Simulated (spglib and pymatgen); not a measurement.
Cs2Cu3SnF12 in P2₁/c

Space group P2₁/c (No. 14); a = 8.286 Å, b = 7.124 Å, c = 12.448 Å, α = 90.00°, β = 120.18°, γ = 90.00°

| atom | site | symmetry | x | y | z |
|---|---|---|---|---|---|
| Cs | 4e | 1 | 0.3209 | 0.9953 | 0.1076 |
| Cu | 2c | -1 | 0.0000 | 0.0000 | 0.5000 |
| Cu | 4e | 1 | 0.0087 | 0.7366 | 0.2560 |
| Sn | 2d | -1 | 0.5000 | 0.0000 | 0.5000 |
| F | 4e | 1 | 0.0245 | 0.2948 | 0.1065 |
| F | 4e | 1 | 0.0632 | 0.6806 | 0.1278 |
| F | 4e | 1 | 0.0504 | 0.4833 | 0.3149 |
| F | 4e | 1 | 0.6494 | 0.2750 | 0.0964 |
| F | 4e | 1 | 0.3418 | 0.1721 | 0.3572 |
| F | 4e | 1 | 0.3379 | 0.4591 | 0.0754 |

Decompose the zone-centre vibrations into irreducible representations and say which are IR or Raman active.

Point group 2/m, 36 atoms in the primitive cell, 108 modes. Γ = 24Ag + 24Bg + 30Au + 30Bu. Acoustic: Au + 2Bu. IR active: 29Au + 28Bu. Raman active: 24Ag + 24Bg. Silent: none. (Labels as in phonopy's character tables, standard setting.)

State what symmetry allows for the dielectric, piezoelectric and elastic tensors.


| Item | Value |
|---|---|
| Point group | 2/m |
| Centre of inversion | yes |
| Chiral (Sohncke) group | no |
| Spontaneous polarisation | forbidden |
| Dielectric tensor | 4 independent; non-zero ε11, ε22, ε33, ε13 |
| Piezoelectric tensor | all zero |
| Elastic tensor | 13 independent; non-zero C11, C12, C13, C15, C22, C23, C25, C33, C35, C44, C46, C55, C66 |

(Cartesian frame: b along y, a along x; Voigt indices.)

Structure: Materials Project mp-1194546, relaxed with DFT. By spglib and pymatgen, symprec 0.01 Å.
